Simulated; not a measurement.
Worked example: self-consistent single point of Zr3Pb (P1, 4 atoms in the cell) in the unnamed code.

Method: PBEsol, default PAW files made with PBE (plane waves; the unnamed code).

The change in words: lattice scaled by 0.97. Reference geometry:
```
CELL_PARAMETERS angstrom
     -2.23459     2.23459     4.97743
      2.23459    -2.23459     4.97743
      2.23459     2.23459    -4.97743
ATOMIC_POSITIONS crystal
  Zr 0.51127 0.53397 0.03159
  Zr 0.72302 0.23188 0.46492
  Zr 0.24184 0.71450 0.46367
  Pb 0.02388 0.01965 0.03982
```

Reference input (self-consistent single point, DFT, PBEsol, plane waves, default PAW files made with PBE): basis.ecutwfc = 30.9 Ry; kpoints.mp_grid.grid = 6 6 8; kpoints.mp_grid.shift = 0.5 0.5 0.5; hamiltonian.xc = pbesol; hamiltonian.pseudopotentials = {kind: paw} (the program's default PAW files); scf.occupations.method = fermi_dirac; scf.occupations.width = 0.0073 Ry. This run's input differs from it in these lines:

```diff
@@ -3,5 +3,5 @@
   lattice:
-    - [-2.234592, 2.234592, 4.977428]
-    - [2.234592, -2.234592, 4.977428]
-    - [2.234592, 2.234592, -4.977428]
+    - [-2.167554, 2.167554, 4.828105]
+    - [2.167554, -2.167554, 4.828105]
+    - [2.167554, 2.167554, -4.828105]
   atoms:
```

Output, abridged:

```
SCF iter   1: F=—  HF=-24141.441391 eV  |F-HF|=—  |Δ(HF+E_count)|=         —  Δρ=4.85e-3  dr2=2.93e-2  ethr=1.77e-3  ⟨swp⟩=5.8  Hψ=18769  notcnv=0
all-band conjugate gradients solve this SCF's bands
preconditioner: auto → Kerker (q_TF=auto, 2.470 Å⁻¹)
SCF iter   2: F=—  HF=-24141.436494 eV  |F-HF|=—  |Δ(HF+E_count)|=   4.90e-3  Δρ=2.54e-3  dr2=6.56e-3  ethr=5.86e-5  ⟨swp⟩=1.2  Hψ=5575  notcnv=0
SCF iter   3: F=—  HF=-24141.434997 eV  |F-HF|=—  |Δ(HF+E_count)|=   1.50e-3  Δρ=7.29e-4  dr2=1.02e-3  ethr=1.31e-5  ⟨swp⟩=2.0  Hψ=6179  notcnv=0
SCF iter   4: F=—  HF=-24141.434836 eV  |F-HF|=—  |Δ(HF+E_count)|=   1.61e-4  Δρ=2.19e-4  dr2=6.51e-5  ethr=2.04e-6  ⟨swp⟩=2.0  Hψ=5101  notcnv=0
SCF iter   5: F=—  HF=-24141.434816 eV  |F-HF|=—  |Δ(HF+E_count)|=   2.00e-5  Δρ=4.56e-5  dr2=3.60e-6  ethr=1.30e-7  ⟨swp⟩=2.0  Hψ=6303  notcnv=0
SCF iter   6: F=—  HF=-24141.434816 eV  |F-HF|=—  |Δ(HF+E_count)|=   5.32e-7  Δρ=1.25e-5  dr2=1.37e-7  ethr=7.21e-9  ⟨swp⟩=2.0  Hψ=6733  notcnv=0
SCF iter   7: F=-24141.434816 eV  HF=-24141.434816 eV  |F-HF|=1.50e-8  |Δ(HF+E_count)|=   2.44e-8  Δρ=3.51e-6  dr2=2.01e-8  ethr=2.00e-10  ⟨swp⟩=6.3  Hψ=16166  notcnv=0
SCF 1 converged in 7 iterations: F = -24141.434816 eV  dr2 = 2.01e-8
Free energy (F): -24141.434816 eV
Internal energy: -24141.298783 eV  (E = F + TS)
E sigma→0 (E₀):  -24141.366799 eV
Entropy (-TS):   -0.136033 eV (-34.008 meV/atom)
Fermi energy:    14.583672 eV
--- Forces (eV/Å), atoms counted from 1 ---
  atom   1  Zr    -0.95826565     0.23708604    -0.35864379
  atom   2  Zr     0.10130548     0.67998627     0.43356186
  atom   3  Zr     0.95087925    -0.19719654     0.34098692
  atom   4  Pb    -0.09390464    -0.71988260    -0.41589561
--- Stress (GPa, compression-positive) ---
       -0.216286      -0.653258       0.590748
       -0.653258      -0.567713       0.339626
        0.590748       0.339626      -0.983221
  P = ⅓ Tr σ = -0.5891 GPa (-5.891 kbar)
  The stress holds the Pulay correction. Without it, at fixed plane waves, as pw.x and ABINIT print it: P = -0.6055 GPa
```

The run converged in 7 iterations. Against the reference run the free energy falls by 62.8 meV/atom, the pressure goes from -8.09 to -0.59 GPa and the largest force goes from 0.825 to 1.050 eV/Å.

The starting cell was generated: these elements placed on a structure prototype, without a prior relaxation; it need not be a known phase or ordering of this composition. Its atoms were displaced at random. For this run, on top of that: lattice scaled by 0.97. Forces in this geometry exceed 1 eV/Å. The unnamed code's pressure includes its estimate of the finite-basis (Pulay) stress.

Cost on one core of a shared machine: roughly 40 s.

Keys are those of the unnamed code.
